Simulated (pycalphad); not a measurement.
Computed with pycalphad from the COST 507 light-alloy database (1999), at 1 atm. These are 1990s assessments: newer ones move some temperatures and phases.

Molar enthalpy of Al-1.559Sn-0.6439Zn (wt.%) in equilibrium (SER reference):

```csv
T (°C),H (kJ/mol),phases
827,34.21,liquid
787,32.94,liquid
747,31.67,liquid
707,30.40,liquid
667,29.13,liquid
627,17.56,fcc + liquid
587,15.92,fcc + liquid
547,14.60,fcc + liquid
507,13.35,fcc + liquid
467,12.12,fcc + liquid
427,10.93,fcc + liquid
387,9.75,fcc + liquid
347,8.60,fcc + liquid
307,7.47,fcc + liquid
267,6.35,fcc + liquid
227,5.24,fcc + bct (Sn)
187,4.16,fcc + bct (Sn)
147,3.11,fcc + bct (Sn)
107,2.08,fcc + bct (Sn)
```

Cooling from 667 °C to 227 °C, across the freezing range, releases 23.9 kJ/mol, or 872 J/g. The slope is 32 J/(mol K) in the liquid and 27 J/(mol K) just below the solidus, where it includes any heat of precipitation. Liquidus 657 °C, solidus 227 °C. Changes were sought between steps of 40 K, so a narrower field can be missed.
